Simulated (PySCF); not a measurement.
Computed IR spectrum (relative IR intensity) of a molecule GeH₈N₂Si. The structure is a stationary point at r2SCAN-D4/def2-SVP. Other conformers were not sampled. These are PySCF with r2SCAN-D4/def2-SVP values and carry that method's errors. Frequencies are harmonic and unscaled.

Lines under 2 % of the strongest are left out, and lines within 2 cm⁻¹ are merged.

```tsv
ν (cm⁻¹)	relative intensity
300	22
364	53
425	33
542	2.0
590	3.5
637	19
671	17
765	35
827	43
844	85
869	25
876	56
900	23
936	13
962	78
980	36
1179	68
1537	20
2116	60
2141	55
2169	5.1
2179	100
2192	57
3573	11
3580	9.3
3684	11
```

Q: Pick the molecule that these values belong to.
A) [NH2][GeH2][NH][SiH3]
B) N[SiH2][NH][GeH3]
C) N[SiH2][GeH2][NH2]
D) N[SiH](N)[GeH3]

A: B, N[SiH2][NH][GeH3]
